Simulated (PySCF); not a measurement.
Gas-phase reaction: SnI₄ + SnH₄ = 2 SnI₂ + 2 H₂

Method: PySCF energies (xtb for GFN2) plus ideal-gas RRHO corrections (1 bar). † marks an energy on the PBE0/def2-TZVP geometry and frequencies; other levels use their own. MP2 freezes the core. All species are closed-shell singlets. I, Sn: scalar-relativistic def2 core potential, no spin-orbit coupling. MP2 isn't extrapolated to the basis-set limit; its ΔH°(298 K) is -18.1 kJ in def2-SVP and -46.5 kJ in def2-TZVPP. The harmonic model lacks anharmonicity and excited electronic states, which grow with temperature; levels with a mode under 35 cm⁻¹ are left out. Soft modes under 120 cm⁻¹ make the harmonic entropy rough for SnI₄, SnI₂.

ΔH° and ΔS° at 298 K: GFN2-xTB -296 kJ, 267 J/K; MP2/def2-TZVPP† -46 kJ, 274 J/K; PBE/def2-SVP -85 kJ, 273 J/K; PBE0/def2-TZVP -56 kJ, 274 J/K.

Q: With the heat capacities included, give log10 K (1 bar) at 500, 600, 1000, 1200, 1800 K from GFN2-xTB, MP2/def2-TZVPP†, PBE/def2-SVP, PBE0/def2-TZVP.

A: 
```json
[
 {"T (K)": "500", "GFN2-xTB": "45.0", "MP2/def2-TZVPP†": "19.3", "PBE/def2-SVP": "23.2", "PBE0/def2-TZVP": "20.3"},
 {"T (K)": "600", "GFN2-xTB": "39.8", "MP2/def2-TZVPP†": "18.5", "PBE/def2-SVP": "21.7", "PBE0/def2-TZVP": "19.3"},
 {"T (K)": "1000", "GFN2-xTB": "29.5", "MP2/def2-TZVPP†": "16.8", "PBE/def2-SVP": "18.7", "PBE0/def2-TZVP": "17.3"},
 {"T (K)": "1200", "GFN2-xTB": "26.8", "MP2/def2-TZVPP†": "16.4", "PBE/def2-SVP": "17.9", "PBE0/def2-TZVP": "16.8"},
 {"T (K)": "1800", "GFN2-xTB": "22.3", "MP2/def2-TZVPP†": "15.5", "PBE/def2-SVP": "16.4", "PBE0/def2-TZVP": "15.7"}
]
```
